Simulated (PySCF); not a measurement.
Gas-phase reaction: WO2Cl2 + 4 O + H2 → WO2(OH)2 + 2 ClO

Method: PySCF energies plus ideal-gas RRHO corrections (1 bar). † marks an energy on the PBE0/def2-TZVP geometry and frequencies; other levels use their own. Open shells (unrestricted): O (multiplicity 3), ClO (multiplicity 2); the rest are closed-shell singlets. Spin-orbit splitting is ignored; it lowers the true energy and changes the entropy of O, ClO. W: scalar-relativistic def2 core potential, no spin-orbit coupling.

PBE/def2-SVP gives ΔH°(298 K) = -1176 kJ.

Problem. What do PBE0/def2-QZVP†, r2SCAN/def2-TZVP†, ωB97M-V/def2-TZVP† give?

Solution. PBE0/def2-QZVP†: -1065 kJ; r2SCAN/def2-TZVP†: -1078 kJ; ωB97M-V/def2-TZVP†: -1056 kJ. For scale, ΔH°(298 K) is -1176 kJ at this level, -1056 kJ at ωB97M-V/def2-TZVP†, and runs from -2278 to -995 kJ over the 13 levels computed († marks an energy on the PBE0/def2-TZVP geometry).
